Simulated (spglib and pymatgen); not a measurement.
**Er$_{4}$Ni$_{2}$C$_{5}$ structure problem**

The cell below is in an arbitrary setting: basis, origin, orientation and order of atoms are not standard.

```yaml
crystal:
  lattice:
    - [2.72152, -2.29469, 0.31954]
    - [-5.07383, -11.38523, 1.43133]
    - [4.38314, 10.09968, -4.78054]
  atoms:
    - { symbol: C, position: [0.07891, 0.95029, 0.39088] }
    - { symbol: C, position: [0.80840, 0.45668, 0.12676] }
    - { symbol: C, position: [0.91216, 0.65558, 0.42942] }
    - { symbol: C, position: [0.34942, 0.45668, 0.66778] }
    - { symbol: C, position: [0.24566, 0.65558, 0.76292] }
    - { symbol: Er, position: [0.87519, 0.96013, 0.19700] }
    - { symbol: Er, position: [0.57891, 0.45720, 0.89779] }
    - { symbol: Er, position: [0.57891, 0.66752, 0.60811] }
    - { symbol: Er, position: [0.28263, 0.96013, 0.60444] }
    - { symbol: Ni, position: [0.96345, 0.15689, 0.98202] }
    - { symbol: Ni, position: [0.19437, 0.15689, 0.21294] }
```

Q: Reduce this cell to its standard setting and name the space group.

A: Orthorhombic, point group mm2, Pearson symbol oP11; the primitive cell holds 11 atoms. Sites, in one of the equivalent choices of origin:

Space group Pmm2 (No. 25); a = 3.5741 Å, b = 11.4584 Å, c = 3.6533 Å, α = β = γ = 90.00°

| atom | site | symmetry | x | y | z |
|---|---|---|---|---|---|
| Er | 2h | m.. | 0.5000 | 0.2037 | 0.4973 |
| Er | 1d | mm2 | 0.5000 | 0.5000 | 0.7899 |
| Er | 1a | mm2 | 0.0000 | 0.0000 | 0.0003 |
| Ni | 2g | m.. | 0.0000 | 0.3845 | 0.3006 |
| C | 2g | m.. | 0.0000 | 0.2295 | 0.0008 |
| C | 2g | m.. | 0.0000 | 0.3332 | 0.8019 |
| C | 1c | mm2 | 0.5000 | 0.0000 | 0.5072 |

Coordinates from mp-1206215 of the Materials Project (computed, not measured). Analysis: spglib and pymatgen, 0.01 Å.
